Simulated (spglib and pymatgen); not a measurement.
**MnCrPt₆: a form to analyse**

```
MnCrPt6
1.0
    3.91053     0.00000     0.00000
    0.00000     3.91053     0.00000
    0.00000     0.00000     7.77722
Mn Cr Pt
1 1 6
Direct
  0.00000   0.00000   0.50000
  0.00000   0.00000   0.00000
  0.50000   0.50000   0.00000
  0.50000   0.50000   0.50000
  0.50000   0.00000   0.24771
  0.50000   0.00000   0.75229
  0.00000   0.50000   0.24771
  0.00000   0.50000   0.75229
```

Q: Give the reciprocal lattice vectors (with 2π) and the volume of the Brillouin zone.

A: rows in 1/Å:
```
1.6067  0.0000  0.0000
0.0000  1.6067  0.0000
0.0000  0.0000  0.8079
```

Zone volume 2.086 Å⁻³.

Q: How many irreducible k-points remain of a Γ-centred 6×6×4 mesh, with time reversal?

A: 30 of 144.

Coordinates from mp-1221728 of the Materials Project (computed, not measured). By spglib and pymatgen, symprec 0.01 Å.
